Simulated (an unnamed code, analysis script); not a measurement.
FeGe: moments against volume. Symmetry: P6/mmm, No. 191, hexagonal system. The conventional cell has a = 4.998 Å, b = 4.998 Å, c = 4.116 Å, α = 90.00°, β = 90.00°, γ = 120.00°. Nearest to Fe lie 4 Fe at 2.50 Å and 6 Ge at 2.50 to 2.51 Å. Ge has 6 Fe at 2.50 Å nearest. Nearest to Ge lie 6 Fe at 2.51 Å. Farther neighbours are not listed. The calculation used PBE, PAW set soft_1; collinear runs of a cell scaled along its periodic directions, from three starts (and 3 further levels or steps) in the unnamed code and analysis script 1, with cutoff 420 eV, 10×10×10 k-mesh, Fermi-Dirac occupations, smearing width 0.05 eV, starting moments 2.8 2.8 2.8 0 0 0 μB in one of its runs. The lowest run is factor 0.97, initial moments. The largest moment, initial start is 1.21 μB at 0.82 to 2.42 μB at 1.2 and the gain by magnetism is 86.2 to 224.9 meV/atom. From a factor of 0.82 to 1.2 the largest moment goes from 1.2 to 2.42 μB. The moment grows with the cell, as narrower bands favour. The program's warnings: stress SCF threshold loose. Both magnetic starts, which share one pattern of signs, end on one state at every size; other orders were not tried. Without spin the lowest energy lies at 0.94, under the magnetic state's 0.97: moments expand the cell. The cell's shape and the atoms were not relaxed.

```xyz
6
Lattice="4.9976 0.0000 0.0000 -2.4988 4.3281 0.0000 0.0000 0.0000 4.1158" Properties=species:S:1:pos:R:3 pbc="T T T"
Fe    2.4988    0.0000    0.0000
Fe    1.2494    2.1640    0.0000
Fe   -1.2494    2.1640    0.0000
Ge    0.0000    0.0000    0.0000
Ge    0.0000    2.8854    2.0579
Ge    2.4988    1.4427    2.0579
```

Measured cost of this study's runs, whether or not they are used above (unnamed code, FeGe, 6 atoms, cutoff 420 eV), on shared hosts:

| run | level | k-mesh | hardware | runs | wall time |
| --- | --- | --- | --- | --- | --- |
| SCF | PBE, spin-polarised | 8×8×8 | 2 threads of Arm Neoverse V1 | 1 | 40 s |
| SCF, from a saved state | PBE, spin-polarised | 9×9×9 | 2 threads of Arm Neoverse V1 | 1 | 18 s |
| SCF | PBE, spin-polarised | 10×10×10 | 1 thread of Arm Neoverse V1 | 18 | 71 s to 2.5 min each |
| SCF | PBE | 10×10×10 | 1 thread of Arm Neoverse V1 | 9 | 29 to 38 s each |

Each time is that of one step. Some steps read the files of earlier runs, which need not all be listed here.

[Logs and program files are shortened in this print: banners, set-up blocks, solver, clock and traceback lines can be left out without a mark of their own.]

[Logs are printed without paths, hosts, clocks, repeated set-up lines and the standing remarks that a program may print on its own settings, such as how far it seeks lower states.]

[Hosts, paths, dates, database ids (printed as entryN), source tags and the programs' standing remarks are cut or masked in the printed files.]
